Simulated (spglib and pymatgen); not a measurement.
Dy4Ge6Ir7 in Im-3m

Space group Im-3m (No. 229); a = b = c = 8.353 Å, α = β = γ = 90.00°

| atom | site | symmetry | x | y | z |
|---|---|---|---|---|---|
| Dy | 8c | .-3m | 0.2500 | 0.2500 | 0.2500 |
| Ge | 12e | 4m.m | 0.0000 | 0.0000 | 0.3193 |
| Ir | 12d | -4m.2 | 0.0000 | 0.2500 | 0.5000 |
| Ir | 2a | m-3m | 0.0000 | 0.0000 | 0.0000 |

Q: Decompose the zone-centre vibrations into irreducible representations and say which are IR or Raman active.

A: Point group m-3m, 17 atoms in the primitive cell, 51 modes. Γ = A1g + A2g + 2Eg + 2T1g + 2T2g + A2u + Eu + 7T1u + 3T2u. Acoustic: T1u. IR active: 6T1u. Raman active: A1g + 2Eg + 2T2g. Silent: A2g + 2T1g + A2u + Eu + 3T2u. (Labels as in phonopy's character tables, standard setting.)

Q: State what symmetry allows for the dielectric, piezoelectric and elastic tensors.

A: 
- Point group = m-3m
- Centre of inversion = yes
- Chiral (Sohncke) group = no
- Spontaneous polarisation = forbidden
- Dielectric tensor = 1 independent; non-zero ε11, ε22, ε33
- Piezoelectric tensor = all zero
- Elastic tensor = 3 independent; non-zero C11, C12, C13, C22, C23, C33, C44, C55, C66

(Cartesian frame: a along x, b in the xy plane; Voigt indices.)

Structure: Materials Project mp-1105803, relaxed with DFT. By spglib and pymatgen, symprec 0.01 Å.
